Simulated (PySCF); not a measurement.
Gas-phase reaction: 2 AlBr + 4 F2 = 2 BrF + Al2F6

Computed with PySCF and rigid-rotor harmonic-oscillator thermochemistry at 1 bar. † marks an energy on the PBE0/def2-TZVP geometry and frequencies; other levels use their own. 6-31G* has spherical d functions here. All species are closed-shell singlets. Br: all electrons, no relativistic terms.

PBE0/def2-QZVP† gives ΔH°(298 K) = -2689 kJ.

Problem. What do M06-2X/def2-TZVP†, HF/6-31G*, PBE/def2-TZVP† give?

Solution. M06-2X/def2-TZVP†: -2763 kJ; HF/6-31G*: -2785 kJ; PBE/def2-TZVP†: -2541 kJ. For scale, ΔH°(298 K) is -2689 kJ at this level, -2687 kJ at ωB97M-V/def2-TZVP†, and runs from -2837 to -2515 kJ over the 19 levels computed.
